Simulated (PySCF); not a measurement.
Gas-phase reaction: C2H5F + HF → 2 CH3F

Energies from PySCF, thermal terms from the rigid-rotor harmonic-oscillator model, ideal gas at 1 bar. † marks an energy on the PBE0/def2-TZVP geometry and frequencies; other levels use their own. MP2 freezes the core. 6-31G* has spherical d functions here. All species are closed-shell singlets. B3LYP is the form with VWN-RPA correlation. MP2 isn't extrapolated to the basis-set limit; its ΔH°(298 K) is 71.4 kJ in def2-SVP and 79.4 kJ in def2-TZVPP. The harmonic model lacks anharmonicity and excited electronic states, which grow with temperature; levels with a mode under 35 cm⁻¹ are left out. Internal rotation in C2H5F is treated as a harmonic vibration of one conformer, which makes the entropy rough.

ΔH° and ΔS° at 298 K: B3LYP/6-31G* 24 kJ, 8 J/K; B3LYP/def2-TZVP† 53 kJ, 8 J/K; BLYP/def2-TZVP† 48 kJ, 8 J/K; MP2/def2-SVP† 71 kJ, 8 J/K.

Problem. With the heat capacities included, give log10 K (1 bar) at 600, 1000, 1600, 1800, 2500 K from B3LYP/6-31G*, B3LYP/def2-TZVP†, BLYP/def2-TZVP†, MP2/def2-SVP†.

Solution. 
```json
[
 {"T (K)": "600", "B3LYP/6-31G*": "-1.8", "B3LYP/def2-TZVP†": "-4.3", "BLYP/def2-TZVP†": "-3.9", "MP2/def2-SVP†": "-5.9"},
 {"T (K)": "1000", "B3LYP/6-31G*": "-1.2", "B3LYP/def2-TZVP†": "-2.7", "BLYP/def2-TZVP†": "-2.4", "MP2/def2-SVP†": "-3.6"},
 {"T (K)": "1600", "B3LYP/6-31G*": "-0.9", "B3LYP/def2-TZVP†": "-1.8", "BLYP/def2-TZVP†": "-1.7", "MP2/def2-SVP†": "-2.4"},
 {"T (K)": "1800", "B3LYP/6-31G*": "-0.8", "B3LYP/def2-TZVP†": "-1.7", "BLYP/def2-TZVP†": "-1.5", "MP2/def2-SVP†": "-2.2"},
 {"T (K)": "2500", "B3LYP/6-31G*": "-0.7", "B3LYP/def2-TZVP†": "-1.3", "BLYP/def2-TZVP†": "-1.2", "MP2/def2-SVP†": "-1.7"}
]
```
